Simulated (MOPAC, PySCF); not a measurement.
C₃H₄O, SMILES `C=CC=O` (C–C–C–O torsion 180°), neutral singlet in the gas phase. 

Cartesian coordinates (Å):
```xyz
8

C      1.1719    -0.1553     0.2998
C      0.1337     0.3508    -0.3810
C     -1.2443    -0.0589    -0.0652
O     -2.2370     0.3554    -0.6378
H      2.2035     0.1283     0.0896
H      1.0097    -0.8814     1.1015
H      0.2588     1.0778    -1.1875
H     -1.3235    -0.8062     0.7691
```
Charge 0, spin multiplicity 1.

All levels are single points at this geometry (PBE-D3(BJ)/def2-TZVP); Pople sets use spherical d functions. Orbital energies aren't observables, and empty levels follow the basis.

| level | HOMO (eV) | LUMO (eV) | gap (eV) | dipole (D) | vertical IE, Delta-SCF (eV) |
|---|---|---|---|---|---|
| PBE-D3(BJ)/def2-TZVP in PySCF | -5.96 | -3.02 | 2.94 | 3.21 | 9.78 |
| B3LYP/6-31G* in PySCF | -6.99 | -1.79 | 5.20 | 3.18 | 9.76 |
| BP86/6-31G* in PySCF | -5.69 | -2.71 | 2.98 | 3.04 | – |
| M06-2X/6-31G* in PySCF | -8.98 | -0.63 | 8.35 | 3.20 | – |
| SVWN5/6-31G* in PySCF | -5.67 | -2.84 | 2.83 | 3.08 | 9.79 |
| HF/3-21G in PySCF | -10.72 | 2.46 | 13.19 | 3.55 | – |
| HF/6-31G* in PySCF | -10.73 | 2.45 | 13.18 | 3.75 | – |
| PM6 in MOPAC | -10.19 | -0.64 | 9.56 | 3.65 | – |
| PM7 in MOPAC | -10.27 | -0.56 | 9.71 | 3.40 | – |
